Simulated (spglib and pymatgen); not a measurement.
# Ce(AlAu)₂ in P4/nmm

```cif
data_Al4Au4Ce2
_chemical_formula_sum 'Ce2 Al4 Au4'
_space_group_name_H-M_alt 'P4/nmm :1'
_space_group_IT_number 129
_space_group_name_Hall 'P 4ab 2ab -1ab'
_cell_length_a 4.42463
_cell_length_b 4.42463
_cell_length_c 10.40268
_cell_angle_alpha 90.000
_cell_angle_beta 90.000
_cell_angle_gamma 90.000
loop_
_space_group_symop_operation_xyz
  'x, y, z'
  '-y+1/2, x+1/2, z'
  '-x, -y, z'
  'y+1/2, -x+1/2, z'
  'x+1/2, -y+1/2, -z'
  '-y, -x, -z'
  '-x+1/2, y+1/2, -z'
  'y, x, -z'
  '-x+1/2, -y+1/2, -z'
  'y, -x, -z'
  'x+1/2, y+1/2, -z'
  '-y, x, -z'
  '-x, y, z'
  'y+1/2, x+1/2, z'
  'x, -y, z'
  '-y+1/2, -x+1/2, z'
loop_
_atom_site_label
_atom_site_type_symbol
_atom_site_symmetry_multiplicity
_atom_site_Wyckoff_symbol
_atom_site_fract_x
_atom_site_fract_y
_atom_site_fract_z
_atom_site_occupancy
Ce1 Ce 2 c 0.00000 0.50000 0.24997 1
Al1 Al 2 b 0.50000 0.50000 0.50000 1
Al2 Al 2 c 0.50000 0.00000 0.12924 1
Au1 Au 2 a 0.00000 0.00000 0.00000 1
Au2 Au 2 c 0.50000 0.00000 0.37035 1
```

Q: How many optical modes are there at Γ, of which symmetry, and which show in IR and Raman spectra?

A: Point group 4/mmm, 10 atoms in the primitive cell, 30 modes. Γ = 3A1g + 2B1g + 5Eg + 5A2u + 5Eu. Acoustic: A2u + Eu. IR active: 4A2u + 4Eu. Raman active: 3A1g + 2B1g + 5Eg. Silent: none. (Labels as in phonopy's character tables, standard setting.)

Q: Which tensor components does the point group allow?

A: 
| Item | Value |
|---|---|
| Point group | 4/mmm |
| Centre of inversion | yes |
| Chiral (Sohncke) group | no |
| Spontaneous polarisation | forbidden |
| Dielectric tensor | 2 independent; non-zero ε11, ε22, ε33 |
| Piezoelectric tensor | all zero |
| Elastic tensor | 6 independent; non-zero C11, C12, C13, C22, C23, C33, C44, C55, C66 |

(Cartesian frame: a along x, b in the xy plane; Voigt indices.)

The structure is the DFT-relaxed one (GGA, GGA+U or r2SCAN) of Materials Project entry mp-1078886. Worked out with spglib and pymatgen to 0.01 Å.
